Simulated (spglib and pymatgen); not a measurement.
Zr6NiSn2: one structure

An unreduced description of a crystal follows.

```yaml
crystal:
  lattice:
    - [-3.97336, 6.88205, 0.00000]
    - [-3.97336, 6.88205, 3.54376]
    - [3.97336, 6.88205, 0.00000]
  atoms:
    - { symbol: Ni, position: [0.75800, 0.85784, 0.04625] }
    - { symbol: Sn, position: [0.59134, 0.35784, 0.37959] }
    - { symbol: Sn, position: [0.92467, 0.35784, 0.71292] }
    - { symbol: Zr, position: [0.15573, 0.85784, 0.64852] }
    - { symbol: Zr, position: [0.25800, 0.35784, 0.80339] }
    - { symbol: Zr, position: [0.01514, 0.35784, 0.28911] }
    - { symbol: Zr, position: [0.36027, 0.85784, 0.04625] }
    - { symbol: Zr, position: [0.75800, 0.85784, 0.44398] }
    - { symbol: Zr, position: [0.50086, 0.35784, 0.04625] }
```

### Question
What is the symmetry of this crystal? Give space group, standard cell and sites.

### Answer
Hexagonal, point group -6m2, Pearson symbol hP9; the primitive cell holds 9 atoms. Sites, in one of the equivalent choices of origin:

Space group P-62m (No. 189); a = b = 7.947 Å, c = 3.544 Å, α = β = 90.00°, γ = 120.00°

```json
[
 {"atom": "Zr", "site": "3g", "symmetry": "m2m", "x": "0.7571", "y": "0.7571", "z": "0.5000"},
 {"atom": "Zr", "site": "3f", "symmetry": "m2m", "x": "0.0000", "y": "0.6023", "z": "0.0000"},
 {"atom": "Ni", "site": "1a", "symmetry": "-62m", "x": "0.0000", "y": "0.0000", "z": "0.0000"},
 {"atom": "Sn", "site": "2d", "symmetry": "-6..", "x": "0.3333", "y": "0.6667", "z": "0.5000"}
]
```

Coordinates from mp-1206510 of the Materials Project (computed, not measured). Worked out with spglib and pymatgen to 0.01 Å.
